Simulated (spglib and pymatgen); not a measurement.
Simulated powder pattern, Cu Kα, λ = 1.54184 Å (kinematic, ideal powder, no thermal factors, no anomalous dispersion; the 14 strongest lines at most, above 1 %, up to 2θ = 90°):

```json
[
 {"2θ (°)": "15.95", "I/Imax (%)": "29"},
 {"2θ (°)": "21.76", "I/Imax (%)": "28"},
 {"2θ (°)": "23.09", "I/Imax (%)": "22"},
 {"2θ (°)": "31.43", "I/Imax (%)": "79"},
 {"2θ (°)": "31.94", "I/Imax (%)": "100"},
 {"2θ (°)": "32.22", "I/Imax (%)": "19"},
 {"2θ (°)": "36.75", "I/Imax (%)": "59"},
 {"2θ (°)": "37.91", "I/Imax (%)": "64"},
 {"2θ (°)": "38.65", "I/Imax (%)": "76"},
 {"2θ (°)": "45.51", "I/Imax (%)": "28"},
 {"2θ (°)": "46.13", "I/Imax (%)": "32"},
 {"2θ (°)": "53.83", "I/Imax (%)": "39"},
 {"2θ (°)": "61.88", "I/Imax (%)": "26"},
 {"2θ (°)": "68.13", "I/Imax (%)": "22"}
]
```

Task: Pick the candidate that matches the pattern.
(A) SrSnPt, Pnma (No. 62), a = 7.7034 Å, b = 4.7462 Å, c = 8.0204 Å, α = β = γ = 90.00°
(B) Sr(AgSn)2, I4/mmm (No. 139), a = b = 4.7101 Å, c = 11.6062 Å, α = β = γ = 90.00°
(C) Sr2SnS4, Ama2 (No. 40), a = 10.0637 Å, b = 10.4258 Å, c = 7.3050 Å, α = β = γ = 90.00°
(D) Sr3SnO, Pm-3m (No. 221), a = b = c = 5.1518 Å, α = β = γ = 90.00°

Result: A, SrSnPt, Pnma (No. 62), a = 7.7034 Å, b = 4.7462 Å, c = 8.0204 Å, α = β = γ = 90.00°

Other candidates: Sr3SnO, DFT-relaxed, Materials Project mp-7961; Sr2SnS4, DFT-relaxed, Materials Project mp-30294; Sr(AgSn)2, DFT-relaxed, Materials Project mp-7366.

Structure: Materials Project mp-20001, relaxed with DFT. Analysis: spglib and pymatgen, 0.01 Å.
